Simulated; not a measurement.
The gradient vanishes at this geometry of CAl3 (point group C2v).

```xyz
4

Al     1.5036     0.2679     0.0000
C      0.0000     1.3992     0.0000
Al    -1.5036     0.2679     0.0000
Al     0.0000    -1.9351     0.0000
```
Charge 0, spin multiplicity 2.

Problem. Minimum or saddle, according to PBE-D3(BJ)/def2-TZVP, unrestricted?

Solution. Minimum. Vibrational wavenumbers (cm⁻¹): 114, 180, 214, 264, 632, 748. The finite-difference Hessian keeps the D3 coordination weights fixed. At this point <S²> = 0.81. The multiplicity was held at 2; other spin states were not compared, and one may lie lower.
